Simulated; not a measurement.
## Habitual settings against a tight run: Li6Br3N (C2/m, 10 atoms in the cell)

Self-consistent single point.

```yaml
crystal:
  lattice:
    - [4.10966, -3.96083, 0.00000]
    - [4.10966, 3.96083, 0.00000]
    - [-3.74189, 0.00000, 5.53421]
  atoms:
    - { symbol: Li, position: [0.14516, 0.14516, 0.85533] }
    - { symbol: Li, position: [0.85484, 0.85484, 0.14467] }
    - { symbol: Li, position: [0.67769, 0.03099, 0.77442] }
    - { symbol: Li, position: [0.32231, 0.96901, 0.22558] }
    - { symbol: Li, position: [0.96901, 0.32231, 0.22558] }
    - { symbol: Li, position: [0.03099, 0.67769, 0.77442] }
    - { symbol: Br, position: [0.76740, 0.23260, 0.50000] }
    - { symbol: Br, position: [0.23260, 0.76740, 0.50000] }
    - { symbol: Br, position: [0.50000, 0.50000, 0.00000] }
    - { symbol: N, position: [0.00000, 0.00000, 0.00000] }
```

Level of theory: LDA (PW92), default PAW files made with PBE (plane waves).

Base settings: basis.ecutwfc = 420 eV; kpoints.mp_grid.grid = 6 6 6; hamiltonian.xc = lda; hamiltonian.pseudopotentials = {kind: paw} (the program's default PAW files); scf.occupations.method = fixed.

Tight run (finer mesh or higher cutoff; not a proven limit): basis.ecutwfc: 420 eV → 590 eV; kpoints.mp_grid.grid: 6 6 6 → 9 9 9; scf.convergence.dr2_threshold: default (1e-07 eV) → 1e-09 eV. It gave top of the valence band (on the code's own zero) 2.58 eV; gap on the k-point mesh 2.31 eV; pressure -1.48 GPa; largest force (vector length) 0.098 eV/Å.

Quick runs, as changes from the base:
- A: the base itself
- B: basis.ecutwfc: 420 eV → 335 eV; kpoints.mp_grid.grid: 6 6 6 → 2 2 2; scf.occupations.method: fixed → cold; scf.occupations.width: default → 0.136 eV
- C: basis.ecutwfc: 420 eV → 295 eV; kpoints.mp_grid.grid: 6 6 6 → 4 4 4; kpoints.mp_grid.shift: default → 0.5 0.5 0.5
- D: basis.ecutwfc: 420 eV → 335 eV; scf.occupations.method: fixed → fermi_dirac; scf.occupations.width: default → 0.5 eV
- E: basis.ecutwfc: 420 eV → 250 eV; kpoints.mp_grid.grid: 6 6 6 → 1 1 1; scf.occupations.method: fixed → gaussian; kpoints.mp_grid.shift: default → 0.5 0.5 0.5; scf.occupations.width: default → 0.5 eV
- F: basis.ecutwfc: 420 eV → 295 eV; kpoints.mp_grid.grid: 6 6 6 → 8 8 8; hamiltonian.xc: lda → pbesol; scf.occupations.method: fixed → cold; scf.occupations.width: default → 0.272 eV [PBEsol]

Energies are extrapolated to zero smearing width, which holds to low order in the width alone.

Dashes: gap of E, left out as unsure on this mesh or at this smearing; energy of F, another energy zero.

Gaps are read on each run's own mesh, which may miss the band edges.

† marks runs with another functional, U, potentials or spin treatment: their distance from the tight run is not a convergence error alone.

The count of work is k-points × plane waves × bands × iterations; it is no time. 

Pressures in the table are the program's without its Pulay estimate, at a fixed set of plane waves; the tight run's value above holds the estimate.

The starting cell comes from a database of computed structures (which also holds hypothetical and non-ambient phases and stackings), without a prior relaxation at this level. Its lattice was rescaled by a random factor within 2.5 % of one.

```
run  energy less tight (meV/atom)  pressure less tight (GPa)  largest miss in a force vector (eV/Å)  gap on the mesh less tight (eV)  count of work / tight
---  ----------------------------  -------------------------  -------------------------------------  -------------------------------  ---------------------
A                             1.3                      -0.08                                  0.000                           -0.007                   0.16
B                            16.9                      -0.81                                  0.007                           -0.027                 0.0098
C                            47.9                      -2.57                                  0.008                            0.375                  0.027
D                            28.6                      -0.61                                  0.064                            0.141                   0.13
E                           214.8                      -6.67                                  0.210                                –                 0.0011
F†                              –                      -0.68                                  0.072                            0.045                   0.17
```

Among the runs at the tight run's level, the energy misses run from 1.3 to 214.8 meV/atom.

Keys are those of the program.
